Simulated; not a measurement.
Species: BiCl2, net charge -1, singlet state. 
Coordinates optimised at B3LYP-D3(BJ)/def2-TZVP:
```
Bi
Cl 1 2.5854
Cl 1 2.5854 2 101.22
```
Charge -1, spin multiplicity 1.

Parts of the frozen-core correlation energy in def2-QZVPP (hartree). Frozen orbitals: 19; correlated occupied orbitals by spin: 10 and 10; virtual: 193 and 193. No spin-orbit coupling. In def2 rows, elements after Kr have scalar-relativistic effective core potentials. The restricted reference is unstable.

```tsv
term	value
reference (HF)	-1132.74051
MP2 opposite-spin	-0.40739
MP2 same-spin	-0.12745
CCSD correlation	-0.56993
(T)	-0.02820
T1 diagnostic	0.010
largest doubles amplitude	0.046
```
